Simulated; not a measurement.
# Mg on Ag(100): change of the work function

How does Mg on the hollow site change the work function of Ag(100) as the layer fills?

Method: plane-wave DFT, PBE, built-in PAW, in the first sound run; inputs show where later runs differ.

## Step 1: Set-up

The cell holds 4 atoms: 4 Ag. Cell: a = 2.892 Å, b = 2.892 Å, c = 24.135 Å, α = 90.0°, β = 90.0°, γ = 90.0°. Vacuum lies along c.

## Step 2: The clean slab

The bare slab comes first, as the zero from which every change is counted. The two lowest layers are held at bulk places and the upper ones relax. The dipole correction removes the false field that a one-sided slab makes across the periodic vacuum, so each face gets a flat vacuum level of its own.

input.yaml

```yaml
crystal:
  lattice:
    - [2.8920667351, 0.0, 0.0]
    - [0.0, 2.8920667351, 0.0]
    - [0.0, 0.0, 24.135]
  atoms:
    - { symbol: Ag, position: [0.5, 0.5, 0.3729024239] }
    - { symbol: Ag, position: [0.0, 0.0, 0.4576341413] }
    - { symbol: Ag, position: [0.5, 0.5, 0.5423658587] }
    - { symbol: Ag, position: [0.0, 0.0, 0.6270975761] }
kpoints:
  mp_grid: { grid: [10, 10, 1] }
hamiltonian:
  xc: pbe
scf:
  occupations: { method: fermi_dirac, width: 0.1 }
  convergence: { dr2_threshold: 1.0e-08 }
efield:
  axis: 3
  dipole_correction: true
  ramp_position: 0.97
  ramp_width: 0.06
relax:
  f_tol: 0.02
  max_steps: 60
  constraints: [{ sites: [0, 1] }]
output:
  write_potential: true
  write_density: true
  volumetric_format: npy
```

Run with:

```console
dft run input.yaml --threads 4 --pin off --max-ram 12288MiB --backend cpu --events-out ev --progress --plain --runs-dir out
```

Numbers of over 12 decimals in the logs are rounded to 6 here.

Output:

```text
Engine: dft, x86_64-unknown-linux-gnu
Pseudopotentials: kind: paw
Pseudopotential: Ag, paw, valence charge 19, recommended cutoff 420 eV (normal), Ag.paw
Functional definition: PBE
  parameter kappa = 0.804
  parameter beta = 0.066725
  exchange = pbe_x(kappa = kappa, mu = beta*pi^2/3)
  correlation = pbe_c(beta = beta)
Crystal: 4 atoms, lattice volume = 201.866 Å³
Basis set: ecut = 420 eV, 3917 PW (Γ), exchange–correlation on 40×40×324 points (8 copies of the dense FFT grid, shifted against one another)
Bands: 46, of which v1, the nominal top of the filled ones, is band 38 counted from 1 (37 counted from 0)
Symmetry: 8 space group operations
k-points: 21 of 100
Non-local potential: Ag, projectors of the file, l = 0: 3, l = 1: 2, l = 2: 2, l = 3: 1
PAW form: soft (Blöchl's): semilocal exchange-correlation on the pseudo side does not see the compensation charge
PAW one-centre angular grid: Ag, 590 points (default); XC on 64 Gauss nodes
Initial density: superposition of atomic densities (neutral atoms: chi_scale 0, normalization atom), corrected by the library's trained network
Initial wavefunctions: pseudopotential atomic-orbital guess
Functional: x = pbe(κ = 0.804, μ = 0.219515), c = pbe(β = 0.066725)
SCF iter   1: F=—  HF=-30361.343994 eV  |F-HF|=—  |Δ(HF+E_count)|=         —  Δρ=9.64e-4  dr2=3.86e-3  ethr=1.77e-3  p=0.000 e·Å  D=3.97e-13 V/Å  ΔV_dip=-0.00 eV  dr2_dipole=6.41e-9  V_vac-E_F(+/−)=4.14/4.14 eV  ⟨swp⟩=7.9  Hψ=4149  notcnv=0  defer=5
efield: sawtooth ramp at fractional position 0.9700 (set: `efield.ramp_position`, or a place that a band, a saddle search or an elastic batch's reference lends), width 0.0600; the density the first Hamiltonian is built on has a dipole p = 0.000 e·Å; the dipole correction subtracts the counter field D = 3.97e-13 V/Å, which shifts the + side's vacuum level by -0.00 eV against the − side's; the planar-averaged density in the ramp window peaks in size at 4.8e-6 e/Å³
preconditioner: auto → LDOS  [metal: Δε(μ)=0.271 eV  Ē_g=8.983 eV  σ=0.100 eV  W_gap=0.48  n_scr=44 (ndim 8)  ℏωp=17.3 eV  f_vac=0.610  D(μ)=0.89/eV (n_scr^D=6)  β→1.0]
SCF iter   2: F=—  HF=-30361.349311 eV  |F-HF|=—  |Δ(HF+E_count)|=   5.32e-3  Δρ=1.16e-3  dr2=3.59e-3  ethr=5.07e-6  p=-0.000 e·Å  D=-3.47e-6 V/Å  ΔV_dip=0.00 eV  dr2_dipole=1.24e-8  V_vac-E_F(+/−)=4.18/4.18 eV  ⟨swp⟩=3.0  Hψ=2219  notcnv=0  defer=26
SCF iter   3: F=—  HF=-30361.348499 eV  |F-HF|=—  |Δ(HF+E_count)|=   8.12e-4  Δρ=2.03e-4  dr2=5.94e-5  ethr=4.72e-6  p=0.000 e·Å  D=6.16e-7 V/Å  ΔV_dip=-0.00 eV  dr2_dipole=2.65e-9  V_vac-E_F(+/−)=4.18/4.18 eV  ⟨swp⟩=2.0  Hψ=1411  notcnv=0  defer=26
SCF iter   4: F=—  HF=-30361.348548 eV  |F-HF|=—  |Δ(HF+E_count)|=   4.88e-5  Δρ=7.64e-5  dr2=1.25e-5  ethr=7.82e-8  p=0.000 e·Å  D=7.26e-7 V/Å  ΔV_dip=-0.00 eV  dr2_dipole=6.90e-11  V_vac-E_F(+/−)=4.18/4.18 eV  ⟨swp⟩=2.6  Hψ=1653  notcnv=0  defer=26
SCF iter   5: F=—  HF=-30361.348553 eV  |F-HF|=—  |Δ(HF+E_count)|=   5.00e-6  Δρ=2.58e-5  dr2=1.42e-6  ethr=1.65e-8  p=0.000 e·Å  D=4.29e-7 V/Å  ΔV_dip=-0.00 eV  dr2_dipole=2.58e-11  V_vac-E_F(+/−)=4.19/4.19 eV  ⟨swp⟩=2.0  Hψ=1399  notcnv=0  defer=26
SCF iter   6: F=—  HF=-30361.348547 eV  |F-HF|=—  |Δ(HF+E_count)|=   5.75e-6  Δρ=9.75e-6  dr2=2.35e-7  ethr=1.87e-9  p=0.000 e·Å  D=8.71e-8 V/Å  ΔV_dip=-0.00 eV  dr2_dipole=7.96e-19  V_vac-E_F(+/−)=4.19/4.19 eV  ⟨swp⟩=2.0  Hψ=1411  notcnv=0  defer=26
SCF iter   7: F=—  HF=-30361.348547 eV  |F-HF|=—  |Δ(HF+E_count)|=   2.42e-8  Δρ=2.66e-6  dr2=1.37e-8  ethr=3.10e-10  p=0.000 e·Å  D=4.66e-9 V/Å  ΔV_dip=-0.00 eV  dr2_dipole=1.38e-13  V_vac-E_F(+/−)=4.19/4.19 eV  ⟨swp⟩=2.0  Hψ=1390  notcnv=0  defer=26
SCF iter   8: F=-30361.348547 eV  HF=-30361.348547 eV  |F-HF|=1.55e-9  |Δ(HF+E_count)|=   3.46e-8  Δρ=6.24e-7  dr2=1.05e-9  ethr=1.32e-11  p=0.000 e·Å  D=1.20e-8 V/Å  ΔV_dip=-0.00 eV  dr2_dipole=3.56e-14  V_vac-E_F(+/−)=4.19/4.19 eV  ⟨swp⟩=8.3  Hψ=5683  notcnv=0
SCF 1 converged in 8 iterations: F = -30361.348547 eV  dr2 = 1.05e-9
  greatest PAW one-centre occupation: 1.000 electrons in one spin orbital (limit 2), on the Ag atom at site 2 (counted from 0), in its partial waves of l = 0
relax step   1: F+E_penalty+E_count = -30361.34854712 eV  Δ(F+E_penalty+E_count) = +0.000e0 eV  max|allowed force component| = 1.346e-1 eV/Å  Δτ_max = 0.0000 Å  (8 SCF iters, accepted)
Initial density: handed on by an earlier stage of this run
Initial wavefunctions: those handed on with the density
iter 1 solved again at ethr=4.21e-5 eV; its pass at ethr=3.10e-3 eV (dr2=3.20e-2 eV) is discarded
SCF iter   1: F=—  HF=-30361.364413 eV  |F-HF|=—  |Δ(HF+E_count)|=         —  Δρ=3.83e-3  dr2=2.92e-2  ethr=4.21e-5  p=0.000 e·Å  D=2.66e-7 V/Å  ΔV_dip=-0.00 eV  dr2_dipole=3.16e-5  V_vac-E_F(+/−)=4.21/4.21 eV  ⟨swp⟩=2.0  Hψ=3884  notcnv=0  defer=35
efield: sawtooth ramp at fractional position 0.9700 (set: `efield.ramp_position`, or a place that a band, a saddle search or an elastic batch's reference lends), width 0.0600; the density the first Hamiltonian is built on has a dipole p = 0.000 e·Å; the dipole correction subtracts the counter field D = 2.66e-7 V/Å, which shifts the + side's vacuum level by -0.00 eV against the − side's; the planar-averaged density in the ramp window peaks in size at 5.9e-7 e/Å³
preconditioner: auto → LDOS  [metal: Δε(μ)=0.152 eV  Ē_g=8.911 eV  σ=0.100 eV  W_gap=0.35  n_scr=44 (ndim 8)  ℏωp=17.3 eV  f_vac=0.604  D(μ)=0.97/eV (n_scr^D=6)  β→1.0]
SCF iter   2: F=—  HF=-30361.362544 eV  |F-HF|=—  |Δ(HF+E_count)|=   1.87e-3  Δρ=3.20e-3  dr2=3.58e-2  ethr=3.84e-5  p=0.002 e·Å  D=1.71e-3 V/Å  ΔV_dip=-0.04 eV  dr2_dipole=3.79e-3  V_vac-E_F(+/−)=4.15/4.19 eV  ⟨swp⟩=2.0  Hψ=1768  notcnv=0  defer=35
SCF iter   3: F=—  HF=-30361.354758 eV  |F-HF|=—  |Δ(HF+E_count)|=   7.79e-3  Δρ=6.27e-4  dr2=9.76e-4  ethr=3.84e-5  p=-0.000 e·Å  D=-3.06e-4 V/Å  ΔV_dip=0.01 eV  dr2_dipole=1.42e-4  V_vac-E_F(+/−)=4.21/4.20 eV  ⟨swp⟩=2.1  Hψ=1489  notcnv=0  defer=35
SCF iter   4: F=—  HF=-30361.354832 eV  |F-HF|=—  |Δ(HF+E_count)|=   7.42e-5  Δρ=6.42e-4  dr2=7.98e-4  ethr=1.28e-6  p=-0.000 e·Å  D=-3.17e-4 V/Å  ΔV_dip=0.01 eV  dr2_dipole=3.20e-6  V_vac-E_F(+/−)=4.21/4.20 eV  ⟨swp⟩=2.2  Hψ=1720  notcnv=0  defer=35
SCF iter   5: F=—  HF=-30361.354631 eV  |F-HF|=—  |Δ(HF+E_count)|=   2.02e-4  Δρ=3.94e-5  dr2=2.71e-6  ethr=1.05e-6  p=-0.001 e·Å  D=-5.19e-4 V/Å  ΔV_dip=0.01 eV  dr2_dipole=1.51e-7  V_vac-E_F(+/−)=4.21/4.20 eV  ⟨swp⟩=2.0  Hψ=1614  notcnv=0  defer=35
SCF iter   6: F=—  HF=-30361.354633 eV  |F-HF|=—  |Δ(HF+E_count)|=   2.14e-6  Δρ=1.61e-5  dr2=6.63e-7  ethr=3.56e-9  p=-0.001 e·Å  D=-5.54e-4 V/Å  ΔV_dip=0.01 eV  dr2_dipole=9.18e-8  V_vac-E_F(+/−)=4.21/4.20 eV  ⟨swp⟩=3.2  Hψ=1884  notcnv=0  defer=36
SCF iter   7: F=—  HF=-30361.354633 eV  |F-HF|=—  |Δ(HF+E_count)|=   2.54e-7  Δρ=4.45e-6  dr2=4.56e-8  ethr=8.72e-10  p=-0.001 e·Å  D=-5.78e-4 V/Å  ΔV_dip=0.01 eV  dr2_dipole=7.31e-9  V_vac-E_F(+/−)=4.21/4.20 eV  ⟨swp⟩=2.0  Hψ=1384  notcnv=0  defer=36
SCF iter   8: F=—  HF=-30361.354633 eV  |F-HF|=—  |Δ(HF+E_count)|=   4.00e-8  Δρ=3.15e-6  dr2=2.78e-8  ethr=1.32e-11  p=-0.001 e·Å  D=-5.92e-4 V/Å  ΔV_dip=0.01 eV  dr2_dipole=1.20e-9  V_vac-E_F(+/−)=4.21/4.20 eV  ⟨swp⟩=9.4  Hψ=6298  notcnv=0
SCF iter   9: F=-30361.354633 eV  HF=-30361.354633 eV  |F-HF|=7.28e-10  |Δ(HF+E_count)|=  3.97e-10  Δρ=6.34e-7  dr2=7.18e-10  ethr=1.32e-11  p=-0.001 e·Å  D=-5.95e-4 V/Å  ΔV_dip=0.01 eV  dr2_dipole=6.75e-11  V_vac-E_F(+/−)=4.21/4.20 eV  ⟨swp⟩=6.5  Hψ=5772  notcnv=0
SCF 2 converged in 9 iterations: F = -30361.354633 eV  dr2 = 7.18e-10
  greatest PAW one-centre occupation: 1.000 electrons in one spin orbital (limit 2), on the Ag atom at site 1 (counted from 0), in its partial waves of l = 0
relax step   2: F+E_penalty+E_count = -30361.35463305 eV  Δ(F+E_penalty+E_count) = -6.086e-3 eV  max|allowed force component| = 9.914e-2 eV/Å  Δτ_max = 0.1682 Å  (9 SCF iters, accepted)
SCF iter   1: F=—  HF=-30361.360307 eV  |F-HF|=—  |Δ(HF+E_count)|=         —  Δρ=1.66e-3  dr2=5.96e-3  ethr=7.05e-5  p=-0.001 e·Å  D=-5.95e-4 V/Å  ΔV_dip=0.01 eV  dr2_dipole=9.15e-5  V_vac-E_F(+/−)=4.21/4.19 eV  ⟨swp⟩=4.6  Hψ=2691  notcnv=0  defer=35
efield: sawtooth ramp at fractional position 0.9700 (set: `efield.ramp_position`, or a place that a band, a saddle search or an elastic batch's reference lends), width 0.0600; the density the first Hamiltonian is built on has a dipole p = -0.001 e·Å; the dipole correction subtracts the counter field D = -5.95e-4 V/Å, which shifts the + side's vacuum level by +0.01 eV against the − side's; the planar-averaged density in the ramp window peaks in size at 4.2e-7 e/Å³
preconditioner: auto → LDOS  [metal: Δε(μ)=0.119 eV  Ē_g=8.937 eV  σ=0.100 eV  W_gap=0.28  n_scr=44 (ndim 8)  ℏωp=17.3 eV  f_vac=0.606  D(μ)=0.92/eV (n_scr^D=6)  β→1.0]
SCF iter   2: F=—  HF=-30361.360248 eV  |F-HF|=—  |Δ(HF+E_count)|=   5.91e-5  Δρ=1.56e-3  dr2=7.27e-3  ethr=7.84e-6  p=-0.002 e·Å  D=-1.46e-3 V/Å  ΔV_dip=0.04 eV  dr2_dipole=2.03e-4  V_vac-E_F(+/−)=4.24/4.20 eV  ⟨swp⟩=2.2  Hψ=1965  notcnv=0  defer=35
SCF iter   3: F=—  HF=-30361.358505 eV  |F-HF|=—  |Δ(HF+E_count)|=   1.74e-3  Δρ=3.47e-4  dr2=2.18e-4  ethr=7.84e-6  p=-0.001 e·Å  D=-4.58e-4 V/Å  ΔV_dip=0.01 eV  dr2_dipole=6.99e-6  V_vac-E_F(+/−)=4.21/4.19 eV  ⟨swp⟩=2.0  Hψ=1521  notcnv=0  defer=35
SCF iter   4: F=—  HF=-30361.358486 eV  |F-HF|=—  |Δ(HF+E_count)|=   1.94e-5  Δρ=2.34e-4  dr2=1.02e-4  ethr=2.87e-7  p=-0.001 e·Å  D=-5.12e-4 V/Å  ΔV_dip=0.01 eV  dr2_dipole=7.38e-7  V_vac-E_F(+/−)=4.21/4.19 eV  ⟨swp⟩=2.6  Hψ=1719  notcnv=0  defer=35
SCF iter   5: F=—  HF=-30361.358461 eV  |F-HF|=—  |Δ(HF+E_count)|=   2.45e-5  Δρ=8.80e-5  dr2=1.49e-5  ethr=1.34e-7  p=-0.001 e·Å  D=-4.72e-4 V/Å  ΔV_dip=0.01 eV  dr2_dipole=3.91e-10  V_vac-E_F(+/−)=4.21/4.19 eV  ⟨swp⟩=2.2  Hψ=1365  notcnv=0  defer=35
SCF iter   6: F=—  HF=-30361.358499 eV  |F-HF|=—  |Δ(HF+E_count)|=   3.82e-5  Δρ=2.63e-5  dr2=1.40e-6  ethr=1.95e-8  p=-0.000 e·Å  D=-4.31e-4 V/Å  ΔV_dip=0.01 eV  dr2_dipole=7.31e-8  V_vac-E_F(+/−)=4.20/4.19 eV  ⟨swp⟩=2.0  Hψ=1396  notcnv=0  defer=35
SCF iter   7: F=—  HF=-30361.358500 eV  |F-HF|=—  |Δ(HF+E_count)|=   3.03e-7  Δρ=4.70e-6  dr2=8.61e-8  ethr=1.85e-9  p=-0.000 e·Å  D=-4.15e-4 V/Å  ΔV_dip=0.01 eV  dr2_dipole=2.37e-8  V_vac-E_F(+/−)=4.20/4.19 eV  ⟨swp⟩=2.0  Hψ=1650  notcnv=0  defer=35
SCF iter   8: F=—  HF=-30361.358500 eV  |F-HF|=—  |Δ(HF+E_count)|=   1.36e-8  Δρ=1.79e-6  dr2=1.09e-8  ethr=1.13e-10  p=-0.000 e·Å  D=-4.00e-4 V/Å  ΔV_dip=0.01 eV  dr2_dipole=3.64e-11  V_vac-E_F(+/−)=4.20/4.19 eV  ⟨swp⟩=2.1  Hψ=1412  notcnv=0  defer=35
SCF iter   9: F=-30361.358500 eV  HF=-30361.358500 eV  |F-HF|=1.09e-10  |Δ(HF+E_count)|=  1.53e-10  Δρ=7.12e-7  dr2=1.28e-9  ethr=1.32e-11  p=-0.000 e·Å  D=-3.99e-4 V/Å  ΔV_dip=0.01 eV  dr2_dipole=6.37e-11  V_vac-E_F(+/−)=4.20/4.19 eV  ⟨swp⟩=8.1  Hψ=5578  notcnv=0
SCF 3 converged in 9 iterations: F = -30361.358500 eV  dr2 = 1.28e-9
relax step   3: F+E_penalty+E_count = -30361.35849957 eV  Δ(F+E_penalty+E_count) = -3.867e-3 eV  max|allowed force component| = 9.172e-3 eV/Å  Δτ_max = 0.0697 Å  (9 SCF iters, accepted)
NSCF: frozen V_eff on 21 k-points
the band table was solved once a step of the walk had ended and its energy, with any forces and stress, was formed, with the checks that follow a solve (5011 applications of the Hamiltonian). They found nothing against the state; the energy, forces and stress were not computed again (output.eigenvalues in the input reference)
SCF converged after 9 iterations
Free energy (F): -30361.358500 eV
Harris-Foulkes:  -30361.358500 eV  (|F-HF|=1.09e-10)
Internal energy: -30361.325557 eV  (E = F + TS)
E sigma→0 (E₀):  -30361.342028 eV
Entropy (-TS):   -0.032943 eV (-8.236 meV/atom)
Fermi energy:    3.135281 eV
Dipole field:    D = -0.000410 V/Å  (p = -0.000457 e·Å, saw-weighted, corrected)
Work function:   Φ+ = 4.2041 eV   Φ− = 4.1942 eV
Levels:          The Fermi level and band energies are counted from a zero that moves with the ramp; work functions are not
--- Per-component energies (eV) ---
  E_band       = -2008.045541
  E_kinetic    = 2108.749964
  E_local      = -119380.447434  (includes V_loc(G=0)·N_el)
  E_nonlocal   = 321.350080
  E_hartree    = 58764.056037
  E_xc         = -737.573661
  E_vxc        = -936.853515  (∫ρ·V_xc dr)
  E_paw        = -15609.687592  (= ΣΔE_a)
  E_vpaw       = -1648.960060  (= ΣTr[D̂ρ^β])
  E_aug_tail   = 0.001302  (compensation charges beyond the density's cutoff)
  E_efield     = 0.000000  (sawtooth field / dipole correction)
  E_vefield    = 0.001307  (∫n·V_field dr)
  E_ewald      = 44172.225748
  E_smearing   = -0.032943  (= −TS)
  E_closure    = 0.000000  (closes the sum)
  Σ components = -30361.358500   (vs F -30361.358500, Δ=0.00e0)
--- Forces (eV/Å), atoms counted from 1 ---
  atom   1  Ag    -0.00000000     0.00000000    -0.08989732
  atom   2  Ag     0.00000000     0.00000000     0.07613467
  atom   3  Ag    -0.00000000     0.00000000     0.00917215
  atom   4  Ag     0.00000000     0.00000000     0.00457940
  max |Σ_I F_I| component: 1.11e-5 eV/Å
--- Band table (eV; the first three rows and the last of 21) ---
  k-point 0: bands = [... 34 lower, 0.0456, 0.1250, 0.1919, 0.1919, 0.4016, 2.8369, 4.3327, 7.1850, ... 4 higher]
  k-point 1: bands = [... 34 lower, -0.0911, -0.0512, 0.0652, 0.2176, 0.8073, 3.1236, 4.7195, 7.3731, ... 4 higher]
  k-point 2: bands = [... 34 lower, -0.1664, -0.1527, 0.0641, 0.1952, 1.4655, 3.8500, 5.6806, 7.8911, ... 4 higher]
  k-point 20: bands = [... 34 lower, 0.5695, 0.5866, 5.5750, 5.5750, 7.4325, 7.4325, 9.8401, 9.8401, ... 4 higher]
--- Relaxed structure (3 steps of the walk, 3 accepted, 0 SCFs on fresh bases) ---
  F+E_penalty+E_count = -30361.35849957 eV   max|allowed force component| = 9.172e-3 eV/Å
  atoms:
    - { symbol: Ag, position: [0.5, 0.5, 0.3729024239] }
    - { symbol: Ag, position: [0.0, 0.0, 0.4576341413] }
    - { symbol: Ag, position: [0.5, 0.5, 0.545233] }
    - { symbol: Ag, position: [0, 0.0, 0.631181] }
```

The job ended after 27 s (4 threads of Intel Xeon Platinum 8175M at 2.50GHz (Skylake/Cascade Lake), shared host; peak memory 0.68 GiB).

The steps of the relaxation:

| step | energy less that of the first step (eV) | largest force component (eV/Å) |
| --- | --- | --- |
| 1 | 0.0000 | 0.1346 |
| 2 | -0.0061 | 0.0991 |
| 3 | -0.0100 | 0.0092 |

The run keeps the 8 symmetry operations that it works with, so distortions that break them were not tested.

The atoms that moved most (Å):

| atom | dx | dy | dz | length |
| --- | --- | --- | --- | --- |
| Ag4 | 0.000 | 0.000 | 0.099 | 0.099 |
| Ag3 | 0.000 | 0.000 | 0.069 | 0.069 |

The relaxed structure:

```xyz
4
Lattice="2.8921 0.0000 0.0000 0.0000 2.8921 0.0000 0.0000 0.0000 24.1350" Properties=species:S:1:pos:R:3
Ag    1.4460    1.4460    9.0000
Ag    0.0000    0.0000   11.0450
Ag    1.4460    1.4460   13.1592
Ag    0.0000    0.0000   15.2335
```

This step gave:

```yaml
energy_at_zero_smearing: -30361.3420 eV
work_function_upper_face: 4.204 eV
dipole_along_the_normal: -4.57e-4 e·Å
```

Running mean over 2.045 Å of the planar mean; the ramp of the sawtooth is left out. Electron's electrostatic potential energy less the Fermi level against z:

| z (Å) | electron's electrostatic potential energy less the Fermi level (eV) |
| --- | --- |
| 3.0 | 4.19 |
| 3.5 | 4.19 |
| 4.0 | 4.19 |
| 4.5 | 4.19 |
| 5.0 | 4.19 |
| 5.5 | 4.18 |
| 6.0 | 4.14 |
| 6.5 | 4.02 |
| 7.0 | 3.59 |
| 7.5 | 1.90 |
| 8.0 | -1.30 |
| 8.5 | -4.36 |
| 9.0 | -5.71 |
| 9.5 | -5.97 |
| 10.0 | -6.02 |
| 10.5 | -6.05 |
| 11.0 | -6.02 |
| 11.5 | -5.80 |
| 12.0 | -5.60 |
| 12.5 | -5.68 |
| 13.0 | -5.93 |
| 13.5 | -5.95 |
| 14.0 | -5.84 |
| 14.5 | -5.81 |
| 15.0 | -5.80 |
| 15.5 | -5.20 |
| 16.0 | -2.85 |
| 16.5 | 0.531 |
| 17.0 | 3.04 |
| 17.5 | 3.89 |
| 18.0 | 4.12 |
| 18.5 | 4.18 |
| 19.0 | 4.20 |
| 19.5 | 4.20 |
| 20.0 | 4.20 |
| 20.5 | 4.20 |
| 21.0 | 4.20 |

The relaxation took 3 steps and lowered the energy by 0.0100 eV; the largest force on the free atoms ends at 0.0092 eV/Å.

The work function of the upper face is 4.20 eV.

(Part 1 of 5 ends here.)

[Logs are printed without paths, hosts, clocks, repeated set-up lines and the standing remarks that a program may print on its own settings, such as how far it seeks lower states.]

[Hosts, paths, dates, database ids (printed as entryN), source tags and the programs' standing remarks are cut or masked in the printed files.]

[Maps of the electrostatic potential energy from the program leave out the sawtooth potential of an applied field or a dipole correction, so their vacuum need not be flat; planar profiles and work functions include it.]
